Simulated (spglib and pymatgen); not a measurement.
# PmTl$_{3}$ in Pm-3m

Space group Pm-3m (No. 221); a = b = c = 4.7754 Å, α = β = γ = 90.00°

```json
[
 {"atom": "Pm", "site": "1a", "symmetry": "m-3m", "x": "0.0000", "y": "0.0000", "z": "0.0000"},
 {"atom": "Tl", "site": "3c", "symmetry": "4/mm.m", "x": "0.0000", "y": "0.5000", "z": "0.5000"}
]
```

Question: Expand the sites to the full conventional cell.

Answer: 4 atoms, in fractional coordinates:

| atom | x | y | z |
|---|---|---|---|
| Pm | 0.0000 | 0.0000 | 0.0000 |
| Tl | 0.0000 | 0.5000 | 0.5000 |
| Tl | 0.5000 | 0.0000 | 0.5000 |
| Tl | 0.5000 | 0.5000 | 0.0000 |

The structure is the DFT-relaxed one (GGA, GGA+U or r2SCAN) of Materials Project entry mp-862970. By spglib and pymatgen, symprec 0.01 Å.
